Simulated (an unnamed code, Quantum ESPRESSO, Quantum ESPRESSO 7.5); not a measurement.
## Band edges of Mo2NOF MXene, 1 layer under strain

How do the band edges of Mo2NOF MXene, 1 layer move against the vacuum when the sheet is stretched?

Method: plane-wave DFT, PBE, GBRV ultrasoft pseudopotentials (geometry by the unnamed code with PAW datasets; geometry under PBE), in Quantum ESPRESSO 7.5.

Report form: the programs' logs are mostly left out.

## 1. The structure

The cell holds 5 atoms: 1 F, 2 Mo, 1 N and 1 O. Its edges and angles: a = 2.953 Å, b = 2.953 Å, c = 19.420 Å, α = 90.0°, β = 90.0°, γ = 120.0°. It derives from Mo2NOF. Vacuum lies along c.

## 2. Geometry from the unnamed code

A relaxation in the unnamed code fixes the structure of this slab for the runs on it.

input.yaml

```yaml
crystal:
  lattice:
    - [2.953236, 0.0, 0.0]
    - [-1.476618, 2.5575773994, 0.0]
    - [0.0, 0.0, 19.4199344236]
  atoms:
    - { symbol: F, position: [0.3333333333, 0.6666666667, 0.3862010981] }
    - { symbol: Mo, position: [0.6666666667, 0.3333333333, 0.4355579421] }
    - { symbol: "N", position: [0.0, 0.0, 0.4955616589] }
    - { symbol: Mo, position: [0.3333333333, 0.6666666667, 0.5555653757] }
    - { symbol: O, position: [0.6666666667, 0.3333333333, 0.6137989019] }
kpoints:
  mp_grid: { grid: [12, 12, 1] }
hamiltonian:
  xc: pbe
scf:
  occupations: { method: fermi_dirac, width: 0.05 }
  convergence: { dr2_threshold: 1.0e-08 }
efield:
  axis: 3
  dipole_correction: true
  ramp_position: 0.97
  ramp_width: 0.04
relax:
  f_tol: 0.01
  cell: { fix: [c, alpha, beta] }
output:
  write_potential: true
  write_density: true
  volumetric_format: npy
```

Command:

```bash
$ dft run input.yaml --threads 4 --pin off --max-ram 8192MiB --backend cpu --events-out ev --progress --plain --runs-dir out
```

It took 29 s on 4 threads of Arm Neoverse V2, shared host; peak memory 0.45 GiB.

The steps of the relaxation:

| step | energy less that of the first step (eV) | largest force component (eV/Å) | pressure (GPa) | volume (Å³) |
| --- | --- | --- | --- | --- |
| 1 | 0.0000 | 7.3390 | 15.41 | 146.68 |
| 2 | -1.6728 | 3.1543 | 3.27 | 155.01 |
| 3 | -2.0482 | 0.8970 | 0.59 | 153.92 |
| 4 | -2.2669 | 1.5313 | -1.06 | 147.91 |
| 5 | -2.4680 | 1.7669 | -1.82 | 138.70 |
| 6 | -2.4384 | 3.0935 | 0.86 | 129.52 |
| 7 | -2.6128 | 0.3636 | 0.40 | 133.92 |
| 8 | -2.6158 | 0.4116 | -0.77 | 133.33 |
| 9 | -2.6238 | 0.0214 | 0.02 | 132.75 |
| 10 | -2.6239 | 0.0146 | 0.03 | 132.73 |
| 11 | -2.6239 | 0.0006 | 0.04 | 132.71 |
| 12* | -2.6125 | 0.0009 | -0.12 | 132.71 |
| 13 | -2.6131 | 0.0092 | 0.02 | 132.40 |
| 14* | -2.6127 | 0.0092 | 0.02 | 132.40 |

Relaxation steps marked * repeat the geometry before them on a plane-wave basis chosen anew for their cell, so energy and pressure can jump there. Relaxation step 6 was tried and not accepted.

| cell as run | before | after | change |
| --- | --- | --- | --- |
| a (Å) | 2.953 | 2.806 | -5.0 % |
| b (Å) | 2.953 | 2.806 | -5.0 % |

The atoms that moved most (Å, along periodic axes as changes of fractional coordinates times the final cell, across vacuum about the mean position):

| atom | dx | dy | dz | length |
| --- | --- | --- | --- | --- |
| F1 | 0.000 | 0.000 | -0.748 | 0.748 |
| O5 | 0.000 | 0.000 | 0.520 | 0.520 |
| Mo4 | 0.000 | 0.000 | 0.406 | 0.406 |
| Mo2 | 0.000 | 0.000 | -0.191 | 0.191 |
| N3 | 0.000 | 0.000 | 0.013 | 0.013 |

Final coordinates:

```xyz
5
Lattice="2.8057 0.0000 0.0000 -1.4029 2.4298 0.0000 0.0000 0.0000 19.4199" Properties=species:S:1:pos:R:3
F     0.0000    1.6199    6.7519
Mo    1.4029    0.8099    8.2673
N     0.0000    0.0000    9.6370
Mo    0.0000    1.6199   11.1950
O     1.4029    0.8099   12.4400
```

This step gave:

| Property | Result |
| --- | --- |
| free energy | -11671.7627 eV |
| energy at zero smearing | -11671.7515 eV |
| smearing term TS | 0.02233 eV |
| Fermi energy | 2.500 eV |
| symmetry operations | 6 |
| work function of the upper face | 7.093 eV |
| work function of the lower face | 5.794 eV |
| dipole along the normal | -0.04893 e·Å |

## 3. Running the series

Under ESM bc1 levels count from the vacuum, or from the mean of the two vacuum levels where the sheet has a dipole, so band edges at unlike strains can be compared.

Level of this step: plane-wave DFT, PBE, GBRV ultrasoft pseudopotentials (Quantum ESPRESSO 7.5).

run.py

```python
import json
import numpy as np
from ase import Atoms
from ase.calculators.espresso import Espresso, EspressoProfile

profile = EspressoProfile(command='mpirun -n 4 pw.x -nk 4', pseudo_dir='../pseudo')
pseudopotentials = {'F': 'f_pbe_v1.4.uspp.F.UPF', 'Mo': 'mo_pbe_v1.uspp.F.UPF', 'N': 'n_pbe_v1.2.uspp.F.UPF', 'O': 'o_pbe_v1.2.uspp.F.UPF'}
system = {'ecutwfc': 40, 'ecutrho': 200, 'occupations': 'smearing', 'smearing': 'fd', 'degauss': 0.002}


def calculator(name, kpts, **extra):
    data = dict(control=dict(tprnfor=True, verbosity='high', disk_io='none'),
                system=system | extra,
                electrons=dict(conv_thr=1e-09, mixing_beta=0.4, mixing_mode='plain',
                               electron_maxstep=100))
    return Espresso(profile=profile, directory=name, pseudopotentials=pseudopotentials, kpts=kpts, input_data=data)


def centre(atoms):
    z = atoms.positions[:, 2]
    atoms.positions[:, 2] -= (z.max() + z.min()) / 2  # ESM wants the slab about z = 0
    return atoms

sheet = Atoms(
    ['F', 'Mo', 'N', 'Mo', 'O'],
    scaled_positions=[
        [0.3333333333, 0.6666666667, 0.3476782422],
        [0.6666666667, 0.3333333333, 0.4257105957],
        [0.0000000000, 0.0000000000, 0.4962447330],
        [0.3333333333, 0.6666666667, 0.5764710127],
        [0.6666666667, 0.3333333333, 0.6405803931]],
    cell=[
        [2.805743657593, 0.000000000000, 0.000000000000],
        [-1.402871828797, 2.429845283983, 0.000000000000],
        [0.000000000000, 0.000000000000, 19.419934423600]],
    pbc=True)

rows = []
for strain in [-0.03, -0.015, 0.0, 0.015, 0.03]:
    atoms = sheet.copy()
    atoms.set_cell(sheet.cell.array * [[1 + strain], [1 + strain], [1]], scale_atoms=True)
    atoms = centre(atoms)
    atoms.calc = calculator(f's{strain:+.3f}', (18, 18, 1), assume_isolated='esm', esm_bc='bc1', nbnd=27)
    energy = atoms.get_potential_energy()
    levels = np.array([atoms.calc.get_eigenvalues(kpt=i) for i in range(len(atoms.calc.get_ibz_k_points()))])
    top, bottom = levels[:, 22].max(), levels[:, 23].min()
    direct = (levels[:, 23] - levels[:, 22]).min()
    rows.append([strain, energy, top, bottom, direct])
    print(f'strain {strain:+.3f}: E = {energy:.5f} eV, valence top {top:.3f}, conduction bottom {bottom:.3f}, '
          f'gap {bottom - top:.3f}, least direct gap {direct:.3f} eV')

x, energy, top, bottom, direct = np.array(rows).T
area = np.linalg.norm(np.cross(*sheet.cell[:2]))
stiffness = np.polyfit(x, energy, 2)[0] / area * 16.0218  # C11 + C12, heights clamped
print(f'valence and conduction edges move by {np.polyfit(x, top, 1)[0]:.2f} and {np.polyfit(x, bottom, 1)[0]:.2f} eV per unit biaxial strain')
print(f'C11 + C12 with clamped heights: {stiffness:.1f} N/m')
json.dump(dict(rows=rows, stiffness=stiffness), open('result.json', 'w'))
```

Command:

```bash
$ OMP_NUM_THREADS=1 python run.py
```

This step gave:

```
biaxial stiffness : 462.8 N/m
```

The band edge from the vacuum level by biaxial strain:

| biaxial strain (%) | valence top (eV) | conduction bottom (eV) |
| --- | --- | --- |
| -3.00 | -4.45 | -7.01 |
| -1.50 | -4.54 | -6.94 |
| 0.00 | -4.63 | -6.94 |
| 1.50 | -4.72 | -6.95 |
| 3.00 | -4.82 | -6.96 |

Table of gap by biaxial strain:

| biaxial strain (%) | on the mesh (eV) | least direct (eV) |
| --- | --- | --- |
| -3.00 | -2.56 | 0.146 |
| -1.50 | -2.40 | 0.112 |
| 0.00 | -2.31 | 0.08 |
| 1.50 | -2.23 | 0.0473 |
| 3.00 | -2.14 | 0.0029 |

Table of energy over the lowest by biaxial strain:

| biaxial strain (%) | energy over the lowest (meV) |
| --- | --- |
| -3.00 | 200 |
| -1.50 | 49.2 |
| 0.00 | 0 |
| 1.50 | 38.9 |
| 3.00 | 155 |

## 4. Running the series: PBE, SG15 norm-conserving

Level of this step: plane-wave DFT, PBE, SG15 norm-conserving pseudopotentials (Quantum ESPRESSO 7.5).

run.py, as its differences from the input of step 3:

```diff
@@ -6,4 +6,4 @@
 profile = EspressoProfile(command='mpirun -n 4 pw.x -nk 4', pseudo_dir='../pseudo')
-pseudopotentials = {'F': 'f_pbe_v1.4.uspp.F.UPF', 'Mo': 'mo_pbe_v1.uspp.F.UPF', 'N': 'n_pbe_v1.2.uspp.F.UPF', 'O': 'o_pbe_v1.2.uspp.F.UPF'}
-system = {'ecutwfc': 40, 'ecutrho': 200, 'occupations': 'smearing', 'smearing': 'fd', 'degauss': 0.002}
+pseudopotentials = {'F': 'F_ONCV_PBE-1.2.upf', 'Mo': 'Mo_ONCV_PBE-1.2.upf', 'N': 'N_ONCV_PBE-1.2.upf', 'O': 'O_ONCV_PBE-1.2.upf'}
+system = {'ecutwfc': 60, 'ecutrho': 240, 'occupations': 'smearing', 'smearing': 'fd', 'degauss': 0.002}
```

Command:

```bash
$ OMP_NUM_THREADS=1 python run.py
```

Numbers from this step:

* biaxial stiffness: 464.2 N/m

The band edge from the vacuum level by biaxial strain:

| biaxial strain (%) | valence top (eV) | conduction bottom (eV) |
| --- | --- | --- |
| -3.00 | -4.47 | -7.01 |
| -1.50 | -4.56 | -6.94 |
| 0.00 | -4.64 | -6.94 |
| 1.50 | -4.73 | -6.95 |
| 3.00 | -4.83 | -6.97 |

Table of gap by biaxial strain:

| biaxial strain (%) | on the mesh (eV) | least direct (eV) |
| --- | --- | --- |
| -3.00 | -2.55 | 0.152 |
| -1.50 | -2.39 | 0.117 |
| 0.00 | -2.30 | 0.0847 |
| 1.50 | -2.22 | 0.0505 |
| 3.00 | -2.14 | 3.0e-4 |

Energy over the lowest against biaxial strain:

| biaxial strain (%) | energy over the lowest (meV) |
| --- | --- |
| -3.00 | 201 |
| -1.50 | 49.4 |
| 0.00 | 0 |
| 1.50 | 37.9 |
| 3.00 | 154 |

## 5. A check by hand

Under equal strain ε in the plane, E = A (C11 + C12) ε². From the points at ±1.5 %: d²E/dε² = (49.21 + 38.88 − 2 × 0.00) meV / 0.015² = 392 eV, and 392/(2 × 6.818 Å²) × 16.02 = 460 N/m.

## 6. Outcome

```json
{
 "C11 + C12, heights clamped, PBE, GBRV ultrasoft": "463 N/m",
 "C11 + C12, heights clamped, PBE, SG15 norm-conserving": "464 N/m"
}
```

The sheet's biaxial stiffness comes to 463 N/m (PBE, GBRV ultrasoft). The bands overlap at every strain: the sheet is a metal, and edges by band count are no gaps. Heights are clamped under strain, which makes a sheet with several atomic planes too stiff. Semilocal gaps are too small. The sheet carries a dipole, so the two faces have unlike vacuum levels and the zero lies between them. Spin-orbit coupling is left out; depending on the atoms that carry the levels of interest, it can split and shift them by tens to hundreds of meV.

[Logs are printed without paths, hosts, clocks, repeated set-up lines and the standing remarks that a program may print on its own settings, such as how far it seeks lower states.]

[Hosts, paths, dates, database ids (printed as entryN), source tags and the programs' standing remarks are cut or masked in the printed files.]

[Maps of the electrostatic potential energy from the unnamed code leave out the sawtooth potential of an applied field or a dipole correction, so their vacuum need not be flat; planar profiles and work functions include it.]
